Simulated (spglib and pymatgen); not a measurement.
Simulated powder pattern, Cu Kα1, λ = 1.54056 Å (kinematic, ideal powder, no thermal factors, no anomalous dispersion; the 14 strongest lines at most, above 1 %, up to 2θ = 90°):

```tsv
2θ (°)	I/Imax (%)
33.05	100
35.16	39
35.69	71
40.05	44
42.78	16
48.27	19
48.61	15
54.72	15
61.11	16
64.47	21
65.09	29
70.93	9.7
74.64	12
80.25	7.9
```

Pick the candidate that matches the pattern.
A) YbBPd3, Pm-3m (No. 221), a = b = c = 4.2819 Å, α = β = γ = 90.00°
B) Yb(GePd)2, I4/mmm (No. 139), a = b = 4.3419 Å, c = 10.0875 Å, α = β = γ = 90.00°
C) Yb(SiPd)2, I4/mmm (No. 139), a = b = 4.2240 Å, c = 9.8191 Å, α = β = γ = 90.00°
D) YbSnPd, P-62m (No. 189), a = b = 7.7917 Å, c = 3.7675 Å, α = β = 90.00°, γ = 120.00°

D, YbSnPd, P-62m (No. 189), a = b = 7.7917 Å, c = 3.7675 Å, α = β = 90.00°, γ = 120.00°

Other candidates: Yb(GePd)2, DFT-relaxed, Materials Project mp-3296; Yb(SiPd)2, DFT-relaxed, Materials Project mp-4633; YbBPd3, DFT-relaxed, Materials Project mp-10135.

The structure is the DFT-relaxed one (GGA, GGA+U or r2SCAN) of Materials Project entry mp-4106. By spglib and pymatgen, symprec 0.01 Å.
